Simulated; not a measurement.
# Unnamed-code run on Bi2Te3 (R-3m, 5 atoms in the cell): self-consistent single point

Computed with HSE06, PAW files made with PBE (plane waves; the unnamed code).

Input as run:

Input for the unnamed code:
```yaml
# Bi2Te3
crystal:
  lattice:
    - [2.199787, 1.270047, 10.707273]
    - [-2.199787, 1.270047, 10.707273]
    - [0.000000, -2.540096, 10.707273]
  atoms:
    - { symbol: Bi, position: [0.603170, 0.603170, 0.603170] }
    - { symbol: Bi, position: [0.396830, 0.396830, 0.396830] }
    - { symbol: Te, position: [0.783193, 0.783193, 0.783193] }
    - { symbol: Te, position: [0.216807, 0.216807, 0.216807] }
    - { symbol: Te, position: [0.000000, 0.000000, 0.000000] }
basis:
  ecutwfc: 30.9 Ry
kpoints:
  mp_grid: { grid: [3, 3, 3] }
hamiltonian:
  xc: hse06
  pseudopotentials: { paw: { folder: ./paw }, kind: paw }
scf:
  occupations: { method: gaussian, width: 0.0037 Ry }
output:
  forces: true
  eigenvalues: true
  stress: true
```

The program printed (abridged):

```
WARN output.stress: scf.convergence.dr2_threshold = 1e-7 eV (the SCF's general default) is looser than the 5e-10 eV advised for a printed stress (1e-10 eV for …
WARN output.stress: scf.exx.energy_threshold = 1e-6 eV is looser than the 5e-8 eV advised for a stress under a hybrid functional (1e-8 eV for each atom of the …
WARN dft: RAYON_NUM_THREADS=1 ignored (pool sized by the plan → 1); use --threads N
basis.fft_grid_basis auto: the FFT boxes are laid along the combinations [[1, 0, -1], [0, 1, -1], [0, 0, 1]] of the cell's own vectors, 4.400, 4.400 and 11.004 …
Pseudopotentials: kind: paw
Pseudopotential: Bi, paw, valence charge 15
Pseudopotential: Te, paw, valence charge 16
Crystal: 5 atoms, lattice volume = 179.486 Å³
Basis set: ecut = 420.4159175005146 eV, 3557 PW (Γ), FFT grids on a1−a3, a2−a3, a3, exchange–correlation on 60×60×150 points (8 copies of the dense FFT grid, shifted against one another)
Bands: 47, of which v1, the nominal top of the filled ones, is band 39 counted from 1 (38 counted from 0)
Symmetry: 12 space group operations
Space group: R-3m (ITA 166), of the structure as read, at distance tolerance 5.6e-5 Å
k-points: 6 of 27
PAW frozen core: Bi, regenerated for the run's functional, and the local potential with it
PAW frozen core: Te, regenerated for the run's functional, and the local potential with it
Initial density: superposition of atomic densities (chi_scale 0.1, normalization cell, long waves kept (reshape's long-wave potential 0.07 eV rms))
Initial wavefunctions: pseudopotential atomic-orbital guess
Eigensolver: davidson
Functional: x = pbe(κ = 0.804, μ = 0.2195149727645171), c = pbe(β = 0.06672455060314922), warm-up for x = pbe(κ = 0.804, μ = 0.2195149727645171) + 0.25 (exact − pbe) at short range (hse, ω = 0.20786987370883472 Å⁻¹), c = pbe(β = [...]
iter 1 solved again at ethr=9.61e-4 eV; its pass at ethr=1.00e-1 eV (dr2=7.50e-1 eV) is discarded
   [... inner SCF lines left out ...]
SCF 1 stopped early in 8 iterations: F = -45739.795121 eV  dr2 = 3.16e-6
Functional: x = pbe(κ = 0.804, μ = 0.2195149727645171) + 0.25 (exact − pbe) at short range (hse, ω = 0.20786987370883472 Å⁻¹), c = pbe(β = 0.06672455060314922); HSE06 as pw.x's `hse` composes it (authors' and Libxc's form: `xc: wpbeh`)
Exchange kernel: α = 0.2500, screened, ω = 0.2079 Å⁻¹, Wigner–Seitz truncation, v(0) = 1010.2976 eV·Å³, q-mesh 3×3×3, nearest image of the exchange supercell L = 13.20 Å, pair-density grid 27×27×72, without the augmentation charges, whose exchange [...]
SCF 2 stopped early in 6 iterations: F = -45760.199644 eV  dr2 = 1.41e-6
hybrid outer 1: dexx = +1.561e-2 eV, tail = 6.00e-5 eV
Exchange kernel: α = 0.2500, screened, ω = 0.2079 Å⁻¹, Wigner–Seitz truncation, v(0) = 1010.2976 eV·Å³, q-mesh 3×3×3, nearest image of the exchange supercell L = 13.20 Å, pair-density grid 27×27×72, without the augmentation charges, whose exchange [...]
SCF 3 converged in 6 iterations: F = -45760.199049 eV  dr2 = 1.44e-10
hybrid outer 2: dexx = +9.144e-7 eV, tail = 2.65e-8 eV, Δε = 1.59e-3 eV (about 4.58e-5 eV left of the loop's levels), ΔF = 1.35e-2 eV/Å (tail 2.13e-3)
Exchange kernel: α = 0.2500, screened, ω = 0.2079 Å⁻¹, Wigner–Seitz truncation, v(0) = 1010.2976 eV·Å³, q-mesh 3×3×3, nearest image of the exchange supercell L = 13.20 Å, pair-density grid 27×27×72, without the augmentation charges, whose exchange [...]
SCF 4 converged in 2 iterations: F = -45760.199049 eV  dr2 = 2.43e-10
hybrid outer 3: dexx = +5.015e-10 eV, tail = 5.14e-10 eV, Δε = 3.68e-5 eV (about 8.70e-6 eV left of the loop's levels), ΔF = 2.88e-4 eV/Å (tail 1.87e-4)
hybrid SCF converged: 3 outer / 14 inner (+8 warm-up), last move |dexx| = 5.01e-10 eV, tail = 5.14e-10 eV
Stability not checked (fock_operator)
Free energy (F): -45760.199049 eV
Frozen-core exchange: fock
Harris-Foulkes:  -45760.199049 eV  (|F-HF|=1.53e-10)
Internal energy: -45760.199049 eV  (E = F + TS)
E sigma→0 (E₀):  -45760.199049 eV
Fermi energy:    8.380929 eV
--- Per-component energies (eV) ---
  E_band       = -1205.817222
  E_kinetic    = 1015.666797
  E_local      = -8151.994287  (includes V_loc(G=0)·N_el)
  E_nonlocal   = 1008.519196
  E_hartree    = 3708.643139
  E_xc         = -539.225036
  E_vxc        = -455.253346  (∫ρ·V_xc dr)
  E_exx        = -205.012206  (= α·E_x^exact, valence–valence)
  E_paw        = -35285.245199  (= ΣΔE_a)
  E_vpaw       = -1630.018484  (= ΣTr[D̂ρ^β])
  E_aug_tail   = 0.000680  (compensation charges beyond the density's cutoff)
  E_ewald      = -7311.312660
  E_core_change = -0.239474  (= ΣΔE_core)
  E_smearing   = -0.000000  (= −TS)
  E_closure    = 0.000000  (closes the sum)
  Σ components = -45760.199049   (vs F -45760.199049, Δ=0.00e0)
--- Forces (eV/Å), atoms counted from 1 ---
  atom   1  Bi    -0.00000000     0.00000000    -0.13192020
  atom   2  Bi     0.00000000    -0.00000000     0.13192020
  atom   3  Te    -0.00000000     0.00000001    -0.25948986
  atom   4  Te     0.00000000    -0.00000001     0.25948986
  atom   5  Te    -0.00000000     0.00000000    -0.00000000
  max |Σ_I F_I| component: 5.55e-17 eV/Å
--- Stress (GPa, compression-positive) ---
        0.015801       0.000000       0.000000
        0.000000       0.015801       0.000000
        0.000000       0.000000      -0.739732
  P = ⅓ Tr σ = -0.2360 GPa (-2.360 kbar)
  The stress holds the Pulay correction. Without it, at fixed plane waves, as pw.x and ABINIT print it: P = -0.2538 GPa
--- Band table (eV; the first three rows and the last of 6) ---
  k-point 0: bands = ["-30.9383", "-30.9383", "-30.9380", "-30.9380", "-30.9215", "-30.9215", "-30.9206", "-30.9206", "-30.9126", "-30.9125", "-30.7961", "-30.7839", "-30.7839", "-30.7291", "-30.7291", "-17.1019", "-17.1019", "-17.0999", "-17.0999", [...]
  k-point 1: bands = ["-30.9382", "-30.9379", "-30.9373", "-30.9369", "-30.9218", "-30.9217", "-30.9210", "-30.9205", "-30.9119", "-30.9119", "-30.7956", "-30.7842", "-30.7840", "-30.7290", "-30.7281", "-17.1131", "-17.1100", "-17.1003", "-17.0972", [...]
  k-point 2: bands = ["-30.9382", "-30.9379", "-30.9373", "-30.9369", "-30.9218", "-30.9217", "-30.9210", "-30.9205", "-30.9119", "-30.9119", "-30.7956", "-30.7842", "-30.7840", "-30.7290", "-30.7281", "-17.1130", "-17.1100", "-17.1003", "-17.0972", [...]
  k-point 5: bands = ["-30.9382", "-30.9379", "-30.9373", "-30.9369", "-30.9218", "-30.9217", "-30.9210", "-30.9205", "-30.9119", "-30.9119", "-30.7956", "-30.7842", "-30.7840", "-30.7290", "-30.7281", "-17.1130", "-17.1100", "-17.1003", "-17.0972", [...]
```

The run converged, with 22 iterations in all over 4 SCF loops.

The starting cell comes from a database of computed structures (which also holds hypothetical and non-ambient phases and stackings), without a prior relaxation at this level. Its lattice was rescaled by a random factor within 2.5 % of one. Spin-orbit coupling is off. The unnamed code's pressure includes its estimate of the finite-basis (Pulay) stress.

Cost on one core of a shared machine: roughly 60 s.
